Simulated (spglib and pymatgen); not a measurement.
Film: CaPdF4, I4/mcm (No. 140), a = b = 5.5438 Å, c = 10.5099 Å, α = β = γ = 90.00°.

Substrate: GaN, P6₃mc (No. 186), a = b = 3.1889 Å, c = 5.1924 Å, α = β = 90.00°, γ = 120.00°; face (001).

Q: How well do low-index faces of CaPdF4 match GaN (001)? Give a small common cell within about 3 % in length and 1 % in angle.

A: Several could match; the one computed here: lattice matching after Zur and McGill, cells up to 250 Å², about 3 % in length and 1 % in angle, strain as put on the film; geometry alone, chemistry at the interface ignored.

```csv
film face,film meshes,substrate meshes,area (Å²),side 1 (Å),side 2 (Å),angle (°),strain 1 (%),strain 2 (%)
(001),4,14,123.3,5.52,22.32,90.0,-0.4,+0.7
(100),3,20,176.1,5.52,31.89,90.0,-0.4,+1.1
(110),none,–,–,–,–,–,–,–
(101),3,11,96.9,5.52,17.76,81.1,-0.4,-1.6
```

GaN: Coordinates from mp-804 of the Materials Project (computed, not measured).

The structure is the DFT-relaxed one (GGA, GGA+U or r2SCAN) of Materials Project entry mp-8161. Analysis: spglib and pymatgen, 0.01 Å.
